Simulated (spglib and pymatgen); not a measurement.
Simulated powder pattern, Fe Kα, λ = 1.93735 Å (kinematic, ideal powder, no thermal factors, no anomalous dispersion; the 14 strongest lines at most, above 1 %, up to 2θ = 90°):

```
2θ (°)  I/Imax (%)
------  ----------
20.39          2.1
29.67          3.4
39.73           29
41.46          5.2
41.97           92
45.06          100
57.45           57
58.77         10.0
60.47           41
73.29          3.8
73.64           37
78.16           14
85.63           19
88.22           32
```

Question: To which candidate does the pattern belong?
(A) PrFeGe2, Cmcm (No. 63), a = 4.3316 Å, b = 16.4645 Å, c = 4.3472 Å, α = β = γ = 90.00°
(B) Pr(FeGe)2, I4/mmm (No. 139), a = b = 4.0312 Å, c = 10.9460 Å, α = β = γ = 90.00°
(C) Pr(CoGe)2, I4/mmm (No. 139), a = b = 4.0031 Å, c = 10.3223 Å, α = β = γ = 90.00°
(D) PrCoGe3, I4mm (No. 107), a = b = 4.3083 Å, c = 9.8414 Å, α = β = γ = 90.00°

Answer: B, Pr(FeGe)2, I4/mmm (No. 139), a = b = 4.0312 Å, c = 10.9460 Å, α = β = γ = 90.00°

Other candidates: PrFeGe2, DFT-relaxed, Materials Project mp-978101; Pr(CoGe)2, DFT-relaxed, Materials Project mp-4810; PrCoGe3, DFT-relaxed, Materials Project mp-13125.

The structure is the DFT-relaxed one (GGA, GGA+U or r2SCAN) of Materials Project entry mp-21221. Analysis: spglib and pymatgen, 0.01 Å.
